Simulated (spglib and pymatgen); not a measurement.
```cif
data_Cr4F24Rb12
_chemical_formula_sum 'Rb12 Cr4 F24'
_space_group_name_H-M_alt 'Fm-3m'
_space_group_IT_number 225
_space_group_name_Hall '-F 4 2 3'
_cell_length_a 9.01642
_cell_length_b 9.01642
_cell_length_c 9.01642
_cell_angle_alpha 90.000
_cell_angle_beta 90.000
_cell_angle_gamma 90.000
loop_
_atom_site_label
_atom_site_type_symbol
_atom_site_symmetry_multiplicity
_atom_site_Wyckoff_symbol
_atom_site_fract_x
_atom_site_fract_y
_atom_site_fract_z
_atom_site_occupancy
Rb1 Rb 8 c 0.25000 0.25000 0.25000 1
Rb2 Rb 4 b 0.50000 0.50000 0.50000 1
Cr1 Cr 4 a 0.00000 0.00000 0.00000 1
F1 F 24 e 0.00000 0.00000 0.21214 1
```

List the strongest reflections for Cu Kα radiation (λ = 1.54184 Å).

Simulated powder pattern, Cu Kα, λ = 1.54184 Å (kinematic, ideal powder, no thermal factors, no anomalous dispersion; the 30 strongest lines at most, above 1 %, up to 2θ = 90°):

```csv
2θ (°),d (Å),I/Imax (%),hkl
27.99,3.188,100,(220)
32.95,2.719,2.6,(311)
34.46,2.603,9.3,(222)
40.00,2.254,40,(400)
43.76,2.069,4.0,(331)
49.53,1.840,36,(422)
52.75,1.735,1.6,(333)+(511)
57.85,1.594,23,(440)
65.47,1.426,20,(620)
69.10,1.359,1.7,(622)
72.65,1.301,6.8,(444)
79.56,1.205,21,(642)
82.11,1.174,1.4,(731)+(553)
86.32,1.127,3.2,(800)
88.83,1.102,1.0,(733)
```

The structure is the DFT-relaxed one (GGA, GGA+U or r2SCAN) of Materials Project entry mp-1113631. Worked out with spglib and pymatgen to 0.01 Å.
